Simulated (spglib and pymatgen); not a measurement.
An unreduced description of a crystal follows.

```xyz
26
Lattice="-9.6606 -5.5775 3.3808 -4.8303 8.3663 0.0000 -4.8303 -8.3663 0.0000" Properties=species:S:1:pos:R:3 pbc="T T T"
F     -2.1826    -1.1907     0.0231
F    -13.3588    -0.9883     2.2575
F    -13.0081     1.6369     2.2575
F     -4.2807     0.4256     0.0231
F    -10.9100     0.0206     2.2575
F     -1.8319     1.4345     0.0231
H     -8.4729    -4.0041     0.6314
H     -5.2587    -5.9596     0.4433
H    -11.5481    -3.9160     1.6492
H     -9.2798     3.0526     1.6492
H     -9.9321   -10.3268     1.8373
H     -8.3181    -5.0278     1.8373
H     -5.9109    -2.6064     0.6314
H     -6.8726     5.4740     0.4433
H     -8.4023    -1.0865     0.6314
H    -11.6187    -6.8336     1.6492
H     -9.3662    -0.7087     1.8373
H     -5.8245     1.1549     0.4433
O     -6.7012     1.5339     0.6684
O     -5.8683    -2.5303     1.6122
O     -4.4921    -5.3899     0.6684
O     -6.7625     4.5252     0.6684
O     -8.4282    -4.0790     1.6122
O     -8.4895    -1.0877     1.6122
Ti    -7.5954    -8.1432     1.1403
Zn   -12.4257   -10.9320     2.8307
```

### Question
Determine the space group and list the independent atoms.

### Answer
Trigonal, point group -3, Pearson symbol hR26; the primitive cell holds 26 atoms. Sites, in one of the equivalent choices of origin:

Space group R-3, hexagonal axes (No. 148); a = 9.6606 Å, b = 9.6606 Å, c = 10.1425 Å, α = 90.00°, β = 90.00°, γ = 120.00°

```json
[
 {"atom": "Ti", "site": "3b", "symmetry": "-3.", "x": "0.0000", "y": "0.0000", "z": "0.5000"},
 {"atom": "Zn", "site": "3a", "symmetry": "-3.", "x": "0.0000", "y": "0.0000", "z": "0.0000"},
 {"atom": "H", "site": "18f", "symmetry": "1", "x": "0.1768", "y": "0.1719", "z": "0.2168"},
 {"atom": "H", "site": "18f", "symmetry": "1", "x": "0.2220", "y": "0.2943", "z": "0.0979"},
 {"atom": "O", "site": "18f", "symmetry": "1", "x": "0.1767", "y": "0.1809", "z": "0.1201"},
 {"atom": "F", "site": "18f", "symmetry": "1", "x": "0.1690", "y": "0.1448", "z": "0.3898"}
]
```

The structure is the DFT-relaxed one (GGA, GGA+U or r2SCAN) of Materials Project entry mp-685281. Worked out with spglib and pymatgen to 0.01 Å.
